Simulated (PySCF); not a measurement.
Gas-phase reaction: SnBr₄ + 2 H → SnBr₂ + 2 HBr

Method: PySCF energies (xtb for GFN2) plus ideal-gas RRHO corrections (1 bar). † marks an energy on the PBE0/def2-TZVP geometry and frequencies; other levels use their own. MP2 freezes the core. Open shells (unrestricted): H (multiplicity 2); the rest are closed-shell singlets. GFN2 has no spin-polarisation term. Sn: scalar-relativistic def2 core potential, no spin-orbit coupling. Br: all electrons, no relativistic terms. MP2 isn't extrapolated to the basis-set limit.

PBE/def2-TZVP† gives ΔH°(298 K) = -312 kJ.

What do GFN2-xTB, MP2/def2-SVP†, BLYP/def2-TZVP† give?

GFN2-xTB: -506 kJ; MP2/def2-SVP†: -245 kJ; BLYP/def2-TZVP†: -364 kJ. For scale, ΔH°(298 K) is -312 kJ at this level, -297 kJ at ωB97M-V/def2-TZVP†, and runs from -506 to -207 kJ over the 17 levels computed.
